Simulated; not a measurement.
# Ta2NOF MXene monolayer in a perpendicular field, part 2 of 2

Wanted: the out-of-plane response of the Ta2NOF MXene monolayer. A positive field points along +c.

Plane-wave DFT, LDA, built-in PAW (the session's first sound run).

So far, equivalent conductor thickness p/(ε₀AE) (Å): step 8 (response, atoms held, LDA) 5.36; step 11 (response at this level, LDA) 5.35; step 14 (PBE) 5.35.

## 17. Response at this level

This step: plane-wave DFT, r2SCAN, built-in PAW; response to a field along the normal, atoms held.

The induced dipole is that of a conductor 5.27 Å thick.

## 18. Same geometry, cutoff 420 eV, functional HSE06

This step: plane-wave DFT, HSE06, built-in PAW.

The geometry is kept and the functional is HSE06; other changes against the main runs: SCF threshold 1.0e-10 → 1.0e-09 eV and k-mesh 18×18×1 → 6×6×1.

The input, input.yaml:

```yaml
crystal:
  lattice:
    - [3.1079106586, 0.0, 0.0]
    - [-1.5539553293, 2.691529583, 0.0]
    - [0.0, 0.0, 22.6484885698]
  atoms:
    - { symbol: F, position: [0.3333333333, 0.6666666667, 0.3973775103] }
    - { symbol: Ta, position: [0.6666666667, 0.3333333333, 0.4583392964] }
    - { symbol: "N", position: [0.0, 0.0, 0.5042290572] }
    - { symbol: Ta, position: [0.3333333333, 0.6666666667, 0.5570067134] }
    - { symbol: O, position: [0.6666666667, 0.3333333333, 0.6026224897] }
kpoints:
  mp_grid: { grid: [6, 6, 1] }
hamiltonian:
  xc: hse06
scf:
  occupations: { method: fermi_dirac, width: 0.05 }
  convergence: { dr2_threshold: 1.0e-09 }
efield:
  axis: 3
  dipole_correction: true
  ramp_position: 0.9279
  ramp_width: 0.1485
  amplitude: 0.1
output:
  write_potential: true
  write_density: true
  volumetric_format: npy
```

The run is started by

```
dft run input.yaml --threads 2 --pin off --max-ram 3072MiB --backend cpu --events-out ev --progress --plain --runs-dir out
```

The job ended after 51 s (2 threads of AMD EPYC 7B13 (Zen 3), shared host; peak memory 2.1 GiB; 96 s of CPU time).

The dipole is -0.0425 e·Å.

## 19. Same geometry, cutoff 420 eV, functional HSE06 (run 2)

input.yaml: that of step 18 with these lines changed.

```diff
@@ -23,3 +23,3 @@
   ramp_width: 0.1485
-  amplitude: 0.1
+  amplitude: -0.1
 output:
```

Elapsed: 49 s, on 2 threads; peak memory 2.1 GiB; 95 s of CPU time.

The dipole is -0.0910 e·Å.

## 20. The series together

Times are for 2 threads of AMD EPYC 7B13 (Zen 3), shared host. Results by setting:

| no. | functional | field | dipole along the normal (e·Å) | time | memory (GiB) |
| --- | --- | --- | --- | --- | --- |
| 1 | lda | 0.1 V/Å | -0.03579 | 2.5 s | 0.41 |
| 2 | lda | -0.1 V/Å | -0.08526 | 3.3 s | 0.41 |
| 3 | pbe | 0.1 V/Å | -0.03560 | 2.7 s | 0.42 |
| 4 | pbe | -0.1 V/Å | -0.08510 | 3.8 s | 0.42 |
| 5 | r2scan | 0.1 V/Å | -0.04036 | 9.4 s | 0.73 |
| 6 | r2scan | -0.1 V/Å | -0.08909 | 7.5 s | 0.73 |
| 7 | hse06 | 0.1 V/Å | -0.04252 | 51 s | 2.1 |
| 8 | hse06 | -0.1 V/Å | -0.09102 | 49 s | 2.1 |

## 21. Response at this level

This step: plane-wave DFT, HSE06, built-in PAW; response to a field along the normal, atoms held.

The induced dipole is that of a conductor 5.25 Å thick.

## 22. The same run with other settings: scf.algorithm = "direct_min"

This step: plane-wave DFT, LDA, built-in PAW.

A run with a changed input: it repeats the earlier run at 0.1 V/Å with scf.algorithm to direct_min.

input.yaml, the sections that differ from step 19:

```yaml
kpoints:
  mp_grid: { grid: [18, 18, 1] }
  band_path:
    path: [[0, 0, 0], [0.5, 0, 0], [0.33333333, 0.33333333, 0], [0, 0, 0]]
    npoints: 16
hamiltonian:
  xc: lda
scf:
  occupations: { method: fermi_dirac, width: 0.05 }
  convergence: { dr2_threshold: 1.0e-10 }
  algorithm: direct_min
efield:
  axis: 3
  dipole_correction: true
  ramp_position: 0.9279
  ramp_width: 0.1485
  amplitude: 0.1
# crystal, output: as in step 19
```

Run time: 52 s. Hardware: 2 threads; peak memory 0.62 GiB.

This step gave:

```
energy at zero smearing : -21091.8627 eV
dipole along the normal : -0.03393 e·Å
```

The electronic bands at the labelled points (eV, zero at the Fermi level):

| point | band 19 | band 20 | band 21 | band 22 | band 23 | band 24 | band 25 | band 26 |
| --- | --- | --- | --- | --- | --- | --- | --- | --- |
| Γ | -5.20 | -5.18 | -1.70 | -1.70 | -0.63 | 0.96 | 1.17 | 1.50 |
| halfway | -5.50 | -4.95 | -2.58 | -0.45 | -0.38 | 1.20 | 2.09 | 2.26 |
| M | -5.64 | -5.28 | -2.88 | 1.19 | 1.34 | 1.59 | 2.20 | 3.13 |
| halfway | -5.55 | -5.14 | -2.42 | 0.33 | 0.62 | 1.58 | 2.41 | 2.87 |
| K | -5.41 | -5.22 | -1.11 | -0.82 | -0.37 | 1.88 | 2.13 | 2.94 |
| halfway | -5.56 | -4.90 | -2.04 | -1.68 | 0.79 | 1.78 | 1.81 | 2.03 |
| Γ | -5.20 | -5.18 | -1.70 | -1.70 | -0.63 | 0.96 | 1.17 | 1.50 |

| quantity | this run | earlier run | difference |
| --- | --- | --- | --- |
| dipole along the normal (e·Å) | -0.03393 | -0.03393 | 2.5e-7 |

The dipole moves by under 0.5 % or 5e-5 e·Å. The run took 13 SCF cycles against 12.

Of the bands kept, 2 cross the Fermi level on this path.

## 23. The same run with other settings

This step: plane-wave DFT, LDA, built-in PAW, but for the change named below.

Another changed input: it repeats the earlier run at 0.1 V/Å with hamiltonian.xc from lda to pbesol and kpoints.mp_grid.grid from [18, 18, 1] to [6, 6, 1].

input.yaml: that of step 22 with these lines changed.

```diff
@@ -12,3 +12,3 @@
 kpoints:
-  mp_grid: { grid: [18, 18, 1] }
+  mp_grid: { grid: [6, 6, 1] }
   band_path:
@@ -17,3 +17,3 @@
 hamiltonian:
-  xc: lda
+  xc: pbesol
 scf:
@@ -21,3 +21,2 @@
   convergence: { dr2_threshold: 1.0e-10 }
-  algorithm: direct_min
 efield:
```

The job ended after 7.8 s (2 threads; peak memory 0.46 GiB).

| quantity | this run | earlier run | difference |
| --- | --- | --- | --- |
| dipole along the normal (e·Å) | -0.03638 | -0.03393 | -0.0025 |

It moves by -0.00245 e·Å.

The change shows in the results, which are not taken further.

## 24. Results

| Property | Result |
| --- | --- |
| gap without field | none |
| work function, upper face | 5.20 eV |
| step between the vacuum levels | 1.27 eV |
| equivalent conductor thickness, atoms held | 5.36 Å |
| equivalent conductor thickness, LDA | 5.35 Å |
| equivalent conductor thickness, PBE | 5.35 Å |
| equivalent conductor thickness, r2SCAN | 5.27 Å |
| equivalent conductor thickness, HSE06 | 5.25 Å |

The induced dipole equals that of a perfect conductor 5.36 Å thick, while the outer atoms lie 4.65 Å apart. The two faces differ: the vacuum level above lies 1.27 eV higher than the one below. Across the functionals the thickness runs from 5.25 to 5.35 Å; those runs use a coarser k-mesh, so they are to be compared with each other. There is no gap over 0.03 eV, with or without the field. The main runs have no spin polarisation; a magnetic state could lie lower and would change these results. Spin-orbit coupling is left out, which matters for the bands of elements this heavy. The MXene's terminations sit over the metal atoms of its far layer; the site over carbon or nitrogen, which some compounds prefer, was not run.

[Logs are printed without paths, hosts, clocks, repeated set-up lines and the standing remarks that a program may print on its own settings, such as how far it seeks lower states.]

[Hosts, paths, dates, database ids (printed as entryN), source tags and the programs' standing remarks are cut or masked in the printed files.]

[Maps of the electrostatic potential energy from the program leave out the sawtooth potential of an applied field or a dipole correction, so their vacuum need not be flat; planar profiles and work functions include it.]
